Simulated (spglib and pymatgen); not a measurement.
Sr$_{2}$CaMoO$_{6}$: one structure

A powder of Sr2CaMoO6 is cubic.

Simulated powder pattern, Cu Kα, λ = 1.54184 Å (kinematic, ideal powder, no thermal factors, no anomalous dispersion; the 18 strongest lines at most, above 1 %, up to 2θ = 90°):

```
2θ (°)  I/Imax (%)
------  ----------
18.40           13
30.26          100
35.65          4.3
37.29          8.3
43.33           38
47.44          1.1
53.76           39
57.31          2.5
62.94           22
66.18          2.2
71.42           17
75.49          2.0
79.49          7.1
82.46          1.4
87.36           21
```

Q: Assign Miller indices and find the cell.

A: With 1/d² = (h² + k² + l²)/a², the values of sin²θ stand in the ratios 3 : 8 : 11 : 12 : 16 : 19 : 24 : 27 : 32 : 35 : 40 : 44 : 48 : 51 : 56. Centring F, a = b = c = 8.354 Å, α = β = γ = 90.00°. Lines: 18.40° (111), 30.26° (220), 35.65° (311), 37.29° (222), 43.33° (400), 47.44° (331), 53.76° (422), 57.31° (511)+(333), 62.94° (440), 66.18° (531), 71.42° (620), 75.49° (622), 79.49° (444), 82.46° (551)+(711), 87.36° (642). The structure behind the pattern has space group Fm-3m (No. 225); the lines alone need not fix it.

Coordinates from mp-18962 of the Materials Project (computed, not measured). Analysis: spglib and pymatgen, 0.01 Å.
